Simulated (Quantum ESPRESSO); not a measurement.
# Quantum ESPRESSO run on SnSe₂ (P-3m1, 3 atoms in the cell): self-consistent single point

Method: PBEsol, GBRV 1.5 ultrasoft (PBESOL) pseudopotentials (plane waves; Quantum ESPRESSO 7.5).

Input:

```fortran
&control
 calculation = 'scf',
 prefix = 'snse2',
 outdir = './tmp/',
 pseudo_dir = './',
 tprnfor = .true.,
 tstress = .true.,
/
&system
 ibrav = 0,
 nat = 3,
 ntyp = 2,
 ecutwfc = 40,
 ecutrho = 200,
 occupations = 'fixed',
 nbnd = 17,
/
&electrons
 conv_thr = 1.0d-9,
/
ATOMIC_SPECIES
Sn   118.7100  sn_pbesol_v1.4.uspp.F.UPF
Se    78.9710  se_pbesol_v1.uspp.F.UPF
ATOMIC_POSITIONS crystal
Sn    0.000000000    0.000000000    0.000000000
Se    0.666666667    0.333333333    0.757100000
Se    0.333333333    0.666666667    0.242900000
K_POINTS automatic
10 10 5  0 0 0
CELL_PARAMETERS angstrom
   3.751615060     0.000000000     0.000000000
  -1.875807530     3.248993948     0.000000000
   0.000000000     0.000000000     6.333462000
```

Output, abridged:

```
     Message from routine setup:
     using ibrav=0 with symmetry is DISCOURAGED, use correct ibrav instead
     G-vector sticks info
     --------------------
     sticks:   dense  smooth     PW     G-vecs:    dense   smooth      PW
     Sum         685     559    163                24833    17827    2937

     bravais-lattice index     =            0
     lattice parameter (alat)  =       7.0895  a.u.
     unit-cell volume          =     520.9607 (a.u.)^3
     number of atoms/cell      =            3
     number of atomic types    =            2
     number of electrons       =        26.00
     number of Kohn-Sham states=           17
     kinetic-energy cutoff     =      40.0000  Ry
     charge density cutoff     =     200.0000  Ry
     scf convergence threshold =      1.0E-09
     mixing beta               =       0.7000
     number of iterations used =            8  plain     mixing
     Exchange-correlation= SLA  PW   PSX  PSC
                           (   1   4  10   8   0   0   0)

     crystal axes: (cart. coord. in units of alat)
               a(1) = (   1.000000   0.000000   0.000000 )
               a(2) = (  -0.500000   0.866025   0.000000 )
               a(3) = (   0.000000   0.000000   1.688196 )

     reciprocal axes: (cart. coord. in units 2 pi/alat)
               b(1) = (  1.000000  0.577350 -0.000000 )
               b(2) = (  0.000000  1.154701  0.000000 )
               b(3) = (  0.000000 -0.000000  0.592348 )

     ./sn_pbesol_v1.4.uspp.F.UPF
     Pseudo is Ultrasoft + core correction, Zval = 14.0
     Using radial grid of  891 points,  6 beta functions with:
     Q(r) pseudized with  8 coefficients,  rinner =    1.350   1.350   1.350
                                                       1.350   1.350

     ./se_pbesol_v1.uspp.F.UPF
     Pseudo is Ultrasoft + core correction, Zval =  6.0
     Using radial grid of  877 points,  6 beta functions with:
     Q(r) pseudized with  8 coefficients,  rinner =    1.300   1.300   1.300
                                                       1.300   1.300

     atomic species   valence    mass     pseudopotential
     Sn               14.00   118.71000     Sn( 1.00)
     Se                6.00    78.97100     Se( 1.00)

     12 Sym. Ops., with inversion, found

   Cartesian axes

     site n.     atom                  positions (alat units)
         1        Sn     tau(   1) = (   0.0000000   0.0000000   0.0000000  )
         2        Se     tau(   2) = (   0.5000000   0.2886751   1.2781333  )
         3        Se     tau(   3) = (  -0.0000000   0.5773503   0.4100628  )

     number of k points=    58
                       cart. coord. in units 2pi/alat
        k(    1) = (   0.0000000   0.0000000   0.0000000), wk =   0.0040000
        k(    2) = (   0.0000000   0.0000000   0.1184696), wk =   0.0080000
        k(    3) = (   0.0000000   0.0000000   0.2369393), wk =   0.0080000
   [... 55 lines left out ...]

     Dense  grid:    24833 G-vectors     FFT dimensions: (  32,  32,  54)

     Smooth grid:    17827 G-vectors     FFT dimensions: (  30,  30,  50)

     Initial potential from superposition of free atoms

     starting charge      24.9998, renormalised to      26.0000

     Self-consistent Calculation

     iteration #  1     ecut=    40.00 Ry     beta= 0.70
     Davidson diagonalization with overlap
     ethr =  1.00E-02,  avg # of iterations =  3.0

     total energy              =    -245.39032017 Ry
     estimated scf accuracy    <       0.46413138 Ry

     iteration #  2     ecut=    40.00 Ry     beta= 0.70
     Davidson diagonalization with overlap
     ethr =  1.79E-03,  avg # of iterations =  2.0

     total energy              =    -245.51037455 Ry
     estimated scf accuracy    <       0.27991225 Ry

     iteration #  3     ecut=    40.00 Ry     beta= 0.70
     Davidson diagonalization with overlap
     ethr =  1.08E-03,  avg # of iterations =  2.1

     total energy              =    -245.57815270 Ry
     estimated scf accuracy    <       0.03735349 Ry

   [... 4 blocks of this kind left out ...]

     iteration #  8     ecut=    40.00 Ry     beta= 0.70
     Davidson diagonalization with overlap
     ethr =  4.81E-10,  avg # of iterations =  5.5

     total energy              =    -245.58671454 Ry
     estimated scf accuracy    <          2.4E-09 Ry

     iteration #  9     ecut=    40.00 Ry     beta= 0.70
     Davidson diagonalization with overlap
     ethr =  9.40E-12,  avg # of iterations =  8.7

     End of self-consistent calculation

          k = 0.0000 0.0000 0.0000 (  2227 PWs)   bands (ev):

   -14.6938 -14.6938 -14.6448 -14.6288 -14.6288  -7.6759  -5.9007   0.3595
     5.8971   5.8971   6.2286   6.2585   6.2585   7.7632   9.5246  11.2148
    11.2148

          k = 0.0000 0.0000 0.1185 (  2220 PWs)   bands (ev):

   -14.6938 -14.6938 -14.6447 -14.6288 -14.6288  -7.6377  -5.9852   0.5972
     5.4690   5.8720   5.8720   6.2986   6.2986   8.3572   9.5291  11.1449
    11.1449

   [... 56 blocks of this kind left out ...]

     highest occupied, lowest unoccupied level (ev):     6.4746    7.2225

!    total energy              =    -245.58671455 Ry
     estimated scf accuracy    <          9.2E-11 Ry

     The total energy is the sum of the following terms:
     one-electron contribution =     -99.74275521 Ry
     hartree contribution      =      64.80757882 Ry
     xc contribution           =    -101.53264827 Ry
     ewald contribution        =    -109.11888988 Ry

     convergence has been achieved in   9 iterations

     Forces acting on atoms (cartesian axes, Ry/au):

     atom    1 type  1   force =     0.00000000    0.00000000    0.00000000
     atom    2 type  2   force =     0.00000000    0.00000000   -0.02942005
     atom    3 type  2   force =     0.00000000   -0.00000000    0.02942005

     Total force =     0.041606     Total SCF correction =     0.000014

          total   stress  (Ry/bohr**3)                   (kbar)     P=       42.22
   0.00027762  -0.00000000  -0.00000000           40.84       -0.00       -0.00
  -0.00000000   0.00027762   0.00000000           -0.00       40.84        0.00
  -0.00000000   0.00000000   0.00030580           -0.00        0.00       44.98

   JOB DONE.
```

The run converged in 9 iterations.

The starting cell comes from a database of computed structures (which also holds hypothetical and non-ambient phases and stackings), without a prior relaxation at this level. Its lattice was rescaled by a random factor within 2.5 % of one. With a pressure of about 4 GPa the cell is away from its equilibrium volume at this level.
